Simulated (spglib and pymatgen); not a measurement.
Space group R-3m, hexagonal axes (No. 166); a = b = 5.6404 Å, c = 13.6099 Å, α = β = 90.00°, γ = 120.00°

```
atom  site  symmetry       x       y       z
----  ----  --------  ------  ------  ------
In      3a       -3m  0.0000  0.0000  0.0000
In      3b       -3m  0.0000  0.0000  0.5000
Rh      9d      .2/m  0.5000  0.5000  0.5000
S       6c        3m  0.0000  0.0000  0.2849
```

In the conventional cell, repeated periodically, the In atom at (0.0000, 0.0000, 0.0000) of the first cell is replaced by Sc; no atom relaxes.

Problem. What space group results, and how do the sites split?

Solution. Trigonal, point group -3m (order 12, from 12), Pearson symbol hP21. Geometry alone; nothing is said of energy. Sites in one of the equivalent settings:

Space group P-3m1 (No. 164); a = b = 5.6404 Å, c = 13.6099 Å, α = β = 90.00°, γ = 120.00°

| atom | site | symmetry | x | y | z |
|---|---|---|---|---|---|
| Sc | 1a | -3m. | 0.0000 | 0.0000 | 0.0000 |
| In | 2d | 3m. | 0.3333 | 0.6667 | 0.1667 |
| Rh | 6i | .m. | 0.3333 | 0.1667 | 0.1667 |
| S | 2d | 3m. | 0.3333 | 0.6667 | 0.3818 |
| S | 2d | 3m. | 0.6667 | 0.3333 | 0.0485 |
| In | 2d | 3m. | 0.6667 | 0.3333 | 0.3333 |
| In | 1b | -3m. | 0.0000 | 0.0000 | 0.5000 |
| Rh | 3f | .2/m. | 0.5000 | 0.5000 | 0.5000 |
| S | 2c | 3m. | 0.0000 | 0.0000 | 0.2849 |

Coordinates from mp-1077883 of the Materials Project (computed, not measured). Analysis: spglib and pymatgen, 0.01 Å.
